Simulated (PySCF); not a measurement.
All values below come from PBE-D3(BJ)/def2-TZVP // PBE-D3(BJ)/def2-SVP (PySCF 2.14.0). All species are isolated molecules in the gas phase. One relaxed conformer stands for a flexible species; it need not be the lowest. 

Reference species: [Zr(OH)3(NH2)] (neutral, multiplicity 1).

```json
{
  "mean_distance_from_the_central_atom_to_its_bonded_neighbours": "1.975 Å",
  "coordination_number": "4",
  "charge on the central atom (Mulliken)": "1.57 e"
}
```

Changed species: [Zr(OH)(NH2)3] (3 of 4 OH replaced by NH2; the reference has 1 of 4 OH replaced by NH2).

Question: Give the shifts of the mean distance from the central atom to its bonded neighbours, coordination number and charge on the central atom (Mulliken).

Answer: the mean distance from the central atom to its bonded neighbours increases by 0.055 Å, to 2.030 Å; the coordination number is nearly the same; the charge on the central atom (Mulliken) falls by 0.04 e, to 1.53 e.
